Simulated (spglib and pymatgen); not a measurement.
## W$_{2}$SeS$_{3}$: one structure

Space group P3m1 (No. 156); a = b = 3.2151 Å, c = 35.2071 Å, α = β = 90.00°, γ = 120.00°

```tsv
atom	site	symmetry	x	y	z
W	1c	3m.	0.6667	0.3333	0.0938
W	1c	3m.	0.6667	0.3333	0.4698
W	1a	3m.	0.0000	0.0000	0.2800
W	1a	3m.	0.0000	0.0000	0.6593
Se	1a	3m.	0.0000	0.0000	0.4215
Se	1a	3m.	0.0000	0.0000	0.5181
S	1c	3m.	0.6667	0.3333	0.3240
S	1c	3m.	0.6667	0.3333	0.7033
S	1a	3m.	0.0000	0.0000	0.0498
S	1a	3m.	0.0000	0.0000	0.1378
S	1c	3m.	0.6667	0.3333	0.2360
S	1c	3m.	0.6667	0.3333	0.6153
```

Task: Which reflections appear in the electron diffraction pattern down [1 -1 0]?

Result: one of each Friedel pair, out to 0.62 1/Å (kinematic intensities, thin crystal, no double diffraction; above 0.5 % of the strongest):

| hkl | g (1/Å) | d (Å) | I (%) |
|---|---|---|---|
| 001 | 0.028 | 35.207 | 45 |
| 002 | 0.057 | 17.604 | 22 |
| 003 | 0.085 | 11.736 | 8.3 |
| 005 | 0.142 | 7.041 | 100 |
| 006 | 0.170 | 5.868 | 23 |
| 007 | 0.199 | 5.030 | 3.9 |
| 008 | 0.227 | 4.401 | 0.7 |
| 009 | 0.256 | 3.912 | 1.2 |
| 0 0 15 | 0.426 | 2.347 | 2.6 |
| 0 0 16 | 0.454 | 2.200 | 21 |
| 0 0 17 | 0.483 | 2.071 | 2.5 |
| 0 0 18 | 0.511 | 1.956 | 2.3 |
| 0 0 19 | 0.540 | 1.853 | 2.1 |
| 0 0 20 | 0.568 | 1.760 | 2.5 |
| 0 0 21 | 0.596 | 1.677 | 53 |
| 110 | 0.622 | 1.608 | 57 |

The structure is the DFT-relaxed one (GGA, GGA+U or r2SCAN) of Materials Project entry mp-1028558. Worked out with spglib and pymatgen to 0.01 Å.
